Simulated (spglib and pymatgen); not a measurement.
## Ce2Sc3Si4: a form to analyse

An unreduced description of a crystal follows.

```
CELL_PARAMETERS angstrom
     -0.13245     5.15515    16.88012
     -8.31190     5.92007    -2.14435
     -6.91528     4.08528    13.79731
ATOMIC_POSITIONS crystal
  Ce 0.66108 0.12288 0.10870
  Ce 0.35482 0.81662 0.72122
  Ce 0.48186 0.29078 0.09418
  Ce 0.13524 0.09704 0.13454
  Ce 0.82898 0.79078 0.74706
  Ce 0.31396 0.62288 0.45582
  Ce 0.00770 0.31662 0.06834
  Ce 0.78812 0.59704 0.48166
  Sc 0.66738 0.29773 0.25553
  Sc 0.69214 0.50362 0.35612
  Sc 0.04438 0.00362 0.00388
  Sc 0.94284 0.75432 0.85472
  Sc 0.45080 0.91004 0.84676
  Sc 0.84786 0.15934 0.70040
  Sc 0.09856 0.41004 0.19900
  Sc 0.65736 0.79773 0.26555
  Sc 0.29508 0.25432 0.50248
  Sc 0.20010 0.65934 0.34816
  Sc 0.47556 0.11593 0.94735
  Sc 0.48558 0.61593 0.93733
  Si 0.29560 0.89594 0.33828
  Si 0.84734 0.51772 0.86460
  Si 0.73433 0.99015 0.68858
  Si 0.98844 0.74081 0.43447
  Si 0.22556 0.39594 0.40832
  Si 0.64750 0.81788 0.56444
  Si 0.49544 0.59578 0.63844
  Si 0.15450 0.67285 0.76841
  Si 0.40861 0.42351 0.51430
  Si 0.22246 0.24081 0.20045
  Si 0.97525 0.49015 0.44766
  Si 0.91738 0.01772 0.79456
  Si 0.71754 0.31788 0.49440
  Si 0.16769 0.92351 0.75522
  Si 0.42540 0.09578 0.70848
  Si 0.92048 0.17285 0.00243
```

**Question.** Determine the space group and list the independent atoms.

**Answer.** Orthorhombic, point group mmm, Pearson symbol oP36; the primitive cell holds 36 atoms. Sites, in one of the equivalent choices of origin:

Space group Pnma (No. 62); a = 7.2165 Å, b = 14.2407 Å, c = 7.5270 Å, α = β = γ = 90.00°

```json
[
 {"atom": "Ce", "site": "8d", "symmetry": "1", "x": "0.0129", "y": "0.0969", "z": "0.8264"},
 {"atom": "Sc", "site": "4c", "symmetry": ".m.", "x": "0.1591", "y": "0.7500", "z": "0.4950"},
 {"atom": "Sc", "site": "8d", "symmetry": "1", "x": "0.1721", "y": "0.1247", "z": "0.3239"},
 {"atom": "Si", "site": "4c", "symmetry": ".m.", "x": "0.2160", "y": "0.2500", "z": "0.6170"},
 {"atom": "Si", "site": "4c", "symmetry": ".m.", "x": "0.4667", "y": "0.2500", "z": "0.3795"},
 {"atom": "Si", "site": "8d", "symmetry": "1", "x": "0.3499", "y": "0.0390", "z": "0.0350"}
]
```

Structure: Materials Project mp-505512, relaxed with DFT. By spglib and pymatgen, symprec 0.01 Å.
